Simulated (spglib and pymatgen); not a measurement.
CsMnF3 in P6₃/mmc

Space group P6₃/mmc (No. 194); a = b = 6.219 Å, c = 15.079 Å, α = β = 90.00°, γ = 120.00°

```
atom  site  symmetry       x       y       z
----  ----  --------  ------  ------  ------
Cs      2b      -6m2  0.0000  0.0000  0.2500
Cs      4f       3m.  0.3333  0.6667  0.0972
Mn      2a      -3m.  0.0000  0.0000  0.0000
Mn      4f       3m.  0.6667  0.3333  0.1516
F      12k       .m.  0.3308  0.1654  0.0792
F       6h       mm2  0.5219  0.0437  0.2500
```

In the conventional cell, repeated periodically, the F atom at (0.5219, 0.0437, 0.2500) of the first cell is removed; no atom relaxes.

Question: What space group results, and how do the sites split?

Answer: Orthorhombic, point group mm2 (order 4, from 24), Pearson symbol oS58. Geometry alone; nothing is said of energy. Sites in one of the equivalent settings:

Space group Amm2 (No. 38); a = 15.079 Å, b = 6.219 Å, c = 10.771 Å, α = β = γ = 90.00°

```json
[
 {"atom": "Cs", "site": "2b", "symmetry": "mm2", "x": "0.5000", "y": "0.5000", "z": "0.5000"},
 {"atom": "Cs", "site": "2a", "symmetry": "mm2", "x": "0.0000", "y": "0.0000", "z": "0.0000"},
 {"atom": "Cs", "site": "4c", "symmetry": ".m.", "x": "0.3472", "y": "0.0000", "z": "0.6667"},
 {"atom": "Cs", "site": "4c", "symmetry": ".m.", "x": "0.1527", "y": "0.0000", "z": "0.3333"},
 {"atom": "Mn", "site": "4c", "symmetry": ".m.", "x": "0.2500", "y": "0.0000", "z": "0.0000"},
 {"atom": "Mn", "site": "4c", "symmetry": ".m.", "x": "0.0984", "y": "0.0000", "z": "0.6667"},
 {"atom": "Mn", "site": "4c", "symmetry": ".m.", "x": "0.4016", "y": "0.0000", "z": "0.3333"},
 {"atom": "F", "site": "8f", "symmetry": "1", "x": "0.3292", "y": "0.2519", "z": "0.4173"},
 {"atom": "F", "site": "8f", "symmetry": "1", "x": "0.1708", "y": "0.2481", "z": "0.0827"},
 {"atom": "F", "site": "4c", "symmetry": ".m.", "x": "0.3292", "y": "0.0000", "z": "0.1654"},
 {"atom": "F", "site": "4c", "symmetry": ".m.", "x": "0.1708", "y": "0.0000", "z": "0.8346"},
 {"atom": "F", "site": "4e", "symmetry": "m..", "x": "0.5000", "y": "0.2172", "z": "0.2609"},
 {"atom": "F", "site": "4d", "symmetry": "m..", "x": "0.0000", "y": "0.2828", "z": "0.2391"},
 {"atom": "F", "site": "2b", "symmetry": "mm2", "x": "0.5000", "y": "0.5000", "z": "0.9781"}
]
```

The structure is the DFT-relaxed one (GGA, GGA+U or r2SCAN) of Materials Project entry mp-558702. Worked out with spglib and pymatgen to 0.01 Å.
